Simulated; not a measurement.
Consider the energy of one form of BeTe over another. The value is E(A) − E(B), in meV per atom.

A: BeTe (rock salt, Fm-3m), 2 atoms in the cell; this is a structure built by hand that this text hasn't matched to a measured one; metallic (partly filled levels) with PBE, k-point mesh 12×12×12 on the run's own vectors.
```yaml
crystal:
  lattice:
    - [0.00000, 2.67948, 2.67948]
    - [2.67948, 0.00000, 2.67948]
    - [2.67948, 2.67948, 0.00000]
  atoms:
    - { symbol: Be, position: [0.00000, 0.00000, 0.00000] }
    - { symbol: Te, position: [0.50000, 0.50000, 0.50000] }
```

B: BeTe (wurtzite, P6₃mc), 4 atoms in the cell; this is a cell whose start was taken from, or built on, an entry of a structure database, and that this text hasn't matched to a measured one, k-point mesh 12×12×6 on the run's own vectors.
```yaml
crystal:
  lattice:
    - [3.99033, 0.00000, 0.00000]
    - [-1.99516, 3.45572, 0.00000]
    - [0.00000, 0.00000, 6.58612]
  atoms:
    - { symbol: Be, position: [0.66667, 0.33333, 0.50067] }
    - { symbol: Be, position: [0.33333, 0.66667, 0.00067] }
    - { symbol: Te, position: [0.66667, 0.33333, 0.87433] }
    - { symbol: Te, position: [0.33333, 0.66667, 0.37433] }
```

All numbers come from an electronic-structure code, plane waves with PAW, the program's default PAW set, cutoff 500 eV. The structures are at rest with PBE; other levels are single points on them. Neutral cells; Fermi-Dirac smearing of at most 0.05 eV in the solids, energies taken to zero width. The lattices are those relaxed with PBE, so at other levels the solids can be strained. A dispersion term (D3(BJ), or D4 for r2SCAN) was computed beside these levels and is taken off wherever the name lacks it. The PAW files were made for PBE and serve at the other functionals too. Space groups of crystals are read within 0.01 Å. No zero-point or thermal terms. The runs are scalar-relativistic, without spin-orbit coupling. No phonons were computed, so the higher form may be unstable once its symmetry is let go.

Q: Give the value at the level r2SCAN.

A: 583 meV/atom for A less B, so BeTe (wurtzite, P6₃mc) (B) lies lower.
